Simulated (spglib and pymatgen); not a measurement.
Space group C2/m (No. 12); a = 11.357 Å, b = 8.435 Å, c = 7.984 Å, α = 90.00°, β = 132.69°, γ = 90.00°

```tsv
atom	site	symmetry	x	y	z
Bi	4i	m	0.0127	0.0000	0.7756
Bi	4i	m	0.0040	0.5000	0.2523
Rh	4e	-1	0.2500	0.2500	0.0000
Rh	4g	2	0.0000	0.2726	0.0000
Rh	4i	m	0.2658	0.0000	0.2525
S	8j	1	0.2734	0.2691	0.3080
```

Do the factor-group analysis of the Γ-point phonons.

Point group 2/m, 14 atoms in the primitive cell, 42 modes. Γ = 10Ag + 8Bg + 10Au + 14Bu. Acoustic: Au + 2Bu. IR active: 9Au + 12Bu. Raman active: 10Ag + 8Bg. Silent: none. (Labels as in phonopy's character tables, standard setting.)

The structure is the DFT-relaxed one (GGA, GGA+U or r2SCAN) of Materials Project entry mp-977592. Analysis: spglib and pymatgen, 0.01 Å.
